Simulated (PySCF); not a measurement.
Gas-phase reaction: H2BNH2 + H2 = BH3 + NH3

Computed with PySCF and rigid-rotor harmonic-oscillator thermochemistry at 1 bar. † marks an energy on the PBE0/def2-TZVP geometry and frequencies; other levels use their own. All species are closed-shell singlets. B3LYP is the form with VWN-RPA correlation. H2BNH2: computed as isolated molecules; such fragments, hydroxides, amides, oligomers or adducts are transient or little studied in the gas.

B3LYP/def2-TZVP† gives ΔH°(298 K) = 143 kJ.

Problem. What do PBE/def2-SVP, ωB97X-V/def2-TZVP†, PBE/def2-TZVP† give?

Solution. PBE/def2-SVP: 168 kJ; ωB97X-V/def2-TZVP†: 140 kJ; PBE/def2-TZVP†: 152 kJ. For scale, ΔH°(298 K) is 143 kJ at this level, 145 kJ at ωB97M-V/def2-TZVP†, and runs from 92 to 170 kJ over the 20 levels computed.
